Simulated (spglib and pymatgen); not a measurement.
# ZrVGe: a form to analyse

Space group I4/mmm (No. 139); a = 3.735 Å, b = 3.735 Å, c = 14.528 Å, α = 90.00°, β = 90.00°, γ = 90.00°

| atom | site | symmetry | x | y | z |
|---|---|---|---|---|---|
| Zr | 4e | 4mm | 0.0000 | 0.0000 | 0.3238 |
| V | 4c | mmm. | 0.0000 | 0.5000 | 0.0000 |
| Ge | 4e | 4mm | 0.0000 | 0.0000 | 0.1265 |

### Question
Which lines does a powder of this crystal give with Cu Kα radiation (λ = 1.54184 Å)?

### Answer
Simulated powder pattern, Cu Kα, λ = 1.54184 Å (kinematic, ideal powder, no thermal factors, no anomalous dispersion; the 30 strongest lines at most, above 1 %, up to 2θ = 90°):

| 2θ (°) | d (Å) | I/Imax (%) | hkl |
|---|---|---|---|
| 24.51 | 3.632 | 12 | (004) |
| 24.61 | 3.617 | 2.5 | (101) |
| 30.22 | 2.958 | 15 | (103) |
| 33.94 | 2.641 | 56 | (110) |
| 36.19 | 2.482 | 79 | (112) |
| 37.13 | 2.421 | 32 | (006) |
| 39.29 | 2.293 | 76 | (105) |
| 42.31 | 2.136 | 100 | (114) |
| 48.76 | 1.868 | 68 | (200) |
| 50.24 | 1.816 | 1.4 | (008) |
| 50.29 | 1.814 | 5.9 | (107) |
| 51.18 | 1.785 | 4.6 | (116) |
| 55.31 | 1.661 | 5.7 | (204) |
| 58.45 | 1.579 | 4.3 | (213) |
| 62.02 | 1.496 | 3.4 | (118) |
| 62.70 | 1.482 | 22 | (109) |
| 62.84 | 1.479 | 25 | (206) |
| 64.33 | 1.448 | 35 | (215) |
| 71.44 | 1.321 | 21 | (220) |
| 72.62 | 1.302 | 1.6 | (208) |
| 72.66 | 1.301 | 3.8 | (217) |
| 74.55 | 1.273 | 1.7 | (1 1 10) |
| 76.51 | 1.245 | 16 | (1 0 11) |
| 76.81 | 1.241 | 2.3 | (224) |
| 81.49 | 1.181 | 9.6 | (310) |
| 82.79 | 1.166 | 13 | (312) |
| 83.23 | 1.161 | 20 | (219) |
| 83.36 | 1.159 | 11 | (226) |
| 84.70 | 1.144 | 8.2 | (305) |
| 86.68 | 1.123 | 23 | (314) |

Structure: Materials Project mp-10311, relaxed with DFT. By spglib and pymatgen, symprec 0.01 Å.
